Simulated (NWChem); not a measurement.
System: C2H4GeO2; SMILES [OH][Ge@@H]1[CH]=C[O]1

```xyz
9

O     -0.2246     1.8275    -0.7108
Ge     0.1007     0.4042     0.3144
C      1.1064    -1.1237    -0.3030
C     -0.0849    -1.7951    -0.3083
O     -1.1581    -1.0339     0.0303
H     -0.1454     1.5957    -1.6559
H      0.0166     0.9603     1.7505
H      2.1264    -1.4686    -0.5014
H     -0.2882    -2.8591    -0.5406
```
Atoms are numbered in this order, from 1.

Program: NWChem. Pople sets run with spherical d functions. Structure relaxed at the PBE-D3(BJ)/def2-SVP level. Level r2SCAN/6-31G*: energy and gradient on several grids; changes count from the extra-fine grid, which is no exact limit either.

Problem. Which is the coarsest grid (xcoarse; coarse; fine; medium; xfine) from which on the energy stays within 100 μHa and each gradient component within 200 μHa/bohr of xfine?

Solution. fine.
| grid | size of the energy change (μHa) | largest change of a gradient component (μHa/bohr) |
|---|---|---|
| xcoarse | 10000 | 10000 |
| coarse | 400 | 1000 |
| medium | 400 | 200 |
| fine | 20 | 30 |
| xfine | < 10 | < 30 |
